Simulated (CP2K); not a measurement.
# Converging the k-point mesh: CdS (P3m1, 4 atoms in the cell)

```yaml
crystal:
  lattice:
    - [4.15242, 0.00000, 0.00000]
    - [-2.07621, 3.59610, 0.00000]
    - [0.00000, 0.00000, 6.74016]
  atoms:
    - { symbol: Cd, position: [0.66667, 0.33333, 0.50742] }
    - { symbol: Cd, position: [0.33333, 0.66667, 0.00000] }
    - { symbol: S, position: [0.66667, 0.33333, 0.87700] }
    - { symbol: S, position: [0.33333, 0.66667, 0.37700] }
```

Method: PBEsol, GPW, DZVP-MOLOPT-SR-GTH basis, GTH-PBE potentials (GTH_POTENTIALS) run with CP2K.

Base settings: CUTOFF = 500 Ry; REL_CUTOFF = 40 Ry; SMEAR/METHOD = FERMI_DIRAC; ELECTRONIC_TEMPERATURE = 232.09 K; KPOINTS/SCHEME = MONKHORST-PACK 3 3 2; GAMMA_CENTERED = T; XC_FUNCTIONAL = PBE:PBESOL; Cd/BASIS_SET = DZVP-MOLOPT-SR-GTH-q12; Cd/POTENTIAL = GTH-PBE-q12; S/BASIS_SET = DZVP-MOLOPT-SR-GTH-q6.

Moved along: GAMMA_CENTERED.

The second cell is the first with its lattice scaled by 0.98.

Only quantities that move along the ladder and can be compared are tabulated.

The starting cell has typed, rounded lattice constants, without a prior relaxation at this level. Its lattice was rescaled by up to half a per cent. One atom was moved a little off its site on purpose. Values carry the incompleteness of an atom-centred basis. The potentials were made for another functional than the one used.

```csv
KPOINTS/SCHEME,free energy less the last step's (meV/atom),energy of the compressed cell less the first (meV/atom),pressure (GPa),largest difference of a force vector from the last step's (eV/Å),gap on the mesh (eV)
MONKHORST-PACK 2 2 1,209.72,32.65,1.43,0.171,0.904
MONKHORST-PACK 2 2 2,248.46,41.41,2.33,0.276,0.895
MONKHORST-PACK 3 3 2,43.95,27.33,0.91,0.053,0.963
MONKHORST-PACK 4 4 2,10.04,24.31,0.60,0.016,0.981
MONKHORST-PACK 4 4 3,9.72,24.68,0.64,0.013,0.980
MONKHORST-PACK 5 5 3,2.91,23.97,0.57,0.004,0.985
MONKHORST-PACK 6 6 3,1.21,23.80,0.55,0.001,0.987
MONKHORST-PACK 7 7 4,0.31,23.74,0.55,0.000,0.988
MONKHORST-PACK 8 8 4,0.16,23.74,0.55,0.000,0.988
MONKHORST-PACK 9 9 5,0.06,23.74,0.55,0.000,0.988
MONKHORST-PACK 10 10 5,0.04,23.74,0.55,0.000,0.988
MONKHORST-PACK 11 11 6,0.02,23.74,0.55,0.000,0.988
MONKHORST-PACK 13 13 7,0.00,23.75,0.55,0.000,0.988
MONKHORST-PACK 15 15 8,0.00,23.75,0.55,0.000,0.988
MONKHORST-PACK 18 18 10,0.00,23.75,0.55,0.000,0.988
```

Coarsest KPOINTS/SCHEME that holds the pressure within 0.1 GPa of the last step, with all finer ones: MONKHORST-PACK 4 4 2; the step before is off by 0.36 GPa.

Coarsest KPOINTS/SCHEME that holds the energy of the compressed cell less the first within 2 meV/atom of the last step, with all finer ones: MONKHORST-PACK 4 4 2; the step before is off by 3.6 meV/atom.

The energy difference between the two cells stays within 1 meV/atom of the last step's from MONKHORST-PACK 4 4 2 on, the total only from MONKHORST-PACK 7 7 4 on: much of the error is common to both cells and cancels.

Two neighbours can agree and both be off: MONKHORST-PACK 4 4 2 and MONKHORST-PACK 4 4 3 differ by 0.31 meV/atom in the free energy, yet lie about 9.7 meV/atom from the last step.
